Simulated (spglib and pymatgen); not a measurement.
The cell below is in an arbitrary setting: basis, origin, orientation and order of atoms are not standard.

```cif
data_H4O16P4Sn4
_chemical_formula_sum 'H4 O16 P4 Sn4'
_space_group_name_H-M_alt 'P 1'
_space_group_IT_number 1
_cell_length_a 14.98026
_cell_length_b 4.67031
_cell_length_c 8.05049
_cell_angle_alpha 133.643
_cell_angle_beta 108.798
_cell_angle_gamma 86.610
loop_
_space_group_symop_operation_xyz
  'x, y, z'
loop_
_atom_site_label
_atom_site_type_symbol
_atom_site_fract_x
_atom_site_fract_y
_atom_site_fract_z
_atom_site_occupancy
H1 H 0.52505 0.74502 0.18800 1
H2 H 0.05217 0.77214 0.21512 1
H3 H 0.55217 0.54512 0.81216 1
H4 H 0.02505 0.51800 0.78504 1
O1 O 0.44787 0.61186 0.78492 1
O2 O 0.12035 0.96435 0.33872 1
O3 O 0.25590 0.36576 0.41751 1
O4 O 0.82588 0.67232 0.83092 1
O5 O 0.62935 0.67828 0.21524 1
O6 O 0.75134 0.09778 0.25638 1
O7 O 0.62035 0.48927 0.82492 1
O8 O 0.75590 0.35896 0.01723 1
O9 O 0.82132 0.92438 0.58265 1
O10 O 0.32588 0.19236 0.74378 1
O11 O 0.95687 0.32579 0.66144 1
O12 O 0.12935 0.79334 0.96640 1
O13 O 0.94787 0.49680 0.03376 1
O14 O 0.45687 0.80087 0.17524 1
O15 O 0.32132 0.93118 0.98293 1
O16 O 0.25134 0.61782 0.16924 1
P1 P 0.38798 0.62934 0.91265 1
P2 P 0.68924 0.66080 0.08751 1
P3 P 0.18924 0.93060 0.21391 1
P4 P 0.88798 0.35954 0.78625 1
Sn1 Sn 0.19561 0.96191 0.76543 1
Sn2 Sn 0.38161 0.64791 0.45143 1
Sn3 Sn 0.69561 0.64223 0.54873 1
Sn4 Sn 0.88161 0.32823 0.23473 1
```

Task: Find the space group, the conventional cell and the occupied Wyckoff positions.

Result: Monoclinic, point group 2/m, Pearson symbol mP28; the primitive cell holds 28 atoms. Sites, in one of the equivalent choices of origin:

Space group P2₁/c (No. 14); a = 4.6703 Å, b = 13.7726 Å, c = 5.8927 Å, α = γ = 90.00°, β = 98.65°

```
atom  site  symmetry       x       y       z
----  ----  --------  ------  ------  ------
Sn      4e         1  0.0515  0.8430  0.1083
H       4e         1  0.5880  0.0136  0.2985
P       4e         1  0.4283  0.1506  0.4368
O       4e         1  0.6964  0.2873  0.0436
O       4e         1  0.5194  0.0817  0.2431
O       4e         1  0.3180  0.4093  0.1244
O       4e         1  0.1967  0.2173  0.2999
```

The structure is the DFT-relaxed one (GGA, GGA+U or r2SCAN) of Materials Project entry mp-690702. By spglib and pymatgen, symprec 0.01 Å.
